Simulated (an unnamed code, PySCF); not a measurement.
The pair A = AsH3 (SMILES [AsH3]) (first 4 atoms), B = CH2F2 (SMILES FCF); geometry from B3LYP-D3(BJ)/def2-TZVP.
(charge 0, multiplicity 1):
```xyz
9

As     0.6321    -0.2386     0.2675
H      1.4348     1.0017    -0.1023
H     -0.6770     0.5368     0.3063
H      0.4387    -0.6296    -1.1938
F      0.7496     1.2184     3.3167
C      0.3432     0.0850     3.9589
F     -1.0017    -0.0455     3.7881
H      0.5523     0.1964     5.0239
H      0.8390    -0.7704     3.4995
```

Cores are frozen in the correlated methods. Filled d and f shells under p-block atoms count as core. CBS: X⁻³ extrapolation of the correlation energy, Hartree–Fock from the larger set. MP2 and its Hartree–Fock in aug-cc-pVTZ are density fitted.

The values were computed with the unnamed code with Gaussian orbitals; PySCF for the dispersion terms. Values without a source in brackets are computed.

The monomers are drawn apart, rigid, along the line of their centres of mass. Counterpoise-corrected interaction energies (kcal/mol):

```json
[
 {"level": "PBE/def2-TZVPPD", "R = 4.897 Å": "-0.3395", "R = 6.249 Å": "-0.0905"},
 {"level": "PBE-D3(BJ)/def2-TZVPPD", "R = 4.897 Å": "-0.5716", "R = 6.249 Å": "-0.1478"},
 {"level": "wB97M-V/def2-TZVPPD", "R = 4.897 Å": "-0.5042", "R = 6.249 Å": "-0.1464"},
 {"level": "MP2/CBS(aug-cc-pVDZ, aug-cc-pVTZ) + ΔCCSD(T)/aug-cc-pVDZ", "R = 4.897 Å": "-0.5033", "R = 6.249 Å": "-0.1489"}
]
```

Task: R is the distance of the centres of mass. Find the local exponent m of E ∝ R⁻ᵐ between the two points.

Result: 
m = ln(E₁/E₂)/ln(R₂/R₁): PBE/def2-TZVPPD 5.4; PBE-D3(BJ)/def2-TZVPPD 5.5; wB97M-V/def2-TZVPPD 5.1; MP2/CBS(aug-cc-pVDZ, aug-cc-pVTZ) + ΔCCSD(T)/aug-cc-pVDZ 5.0. For scale, two fixed dipoles give m = 3, dipole and quadrupole 4, quadrupoles 5, and dispersion or dipole-induced dipole 6 at long range; at these distances several terms mix, and what is left of overlap and damping shifts m, so it need not match one of them.
